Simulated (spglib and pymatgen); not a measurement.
## NdMgAg structure problem

```
CELL_PARAMETERS angstrom
      7.79918     0.00000     0.00000
     -3.89959     6.75429     0.00000
      0.00000     0.00000     4.27547
ATOMIC_POSITIONS crystal
  Nd 0.58491 0.00000 0.00000
  Nd 0.41509 0.41509 0.00000
  Nd 0.00000 0.58491 0.00000
  Mg 0.23900 0.00000 0.50000
  Mg 0.76100 0.76100 0.50000
  Mg 0.00000 0.23900 0.50000
  Ag 0.33333 0.66667 0.50000
  Ag 0.66667 0.33333 0.50000
  Ag 0.00000 0.00000 0.00000
```

Give it as an XYZ file.


```xyz
9
Lattice="7.7992 0.0000 0.0000 -3.8996 6.7543 0.0000 0.0000 0.0000 4.2755" Properties=species:S:1:pos:R:3 pbc="T T T"
Nd     4.5618     0.0000     0.0000
Nd     1.6187     2.8036     0.0000
Nd    -2.2809     3.9507     0.0000
Mg     1.8640     0.0000     2.1377
Mg     2.9676     5.1400     2.1377
Mg    -0.9320     1.6143     2.1377
Ag     0.0000     4.5029     2.1377
Ag     3.8996     2.2514     2.1377
Ag     0.0000     0.0000     0.0000
```

Structure: Materials Project mp-1209825, relaxed with DFT. (spglib and pymatgen; tolerance 0.01 Å.)
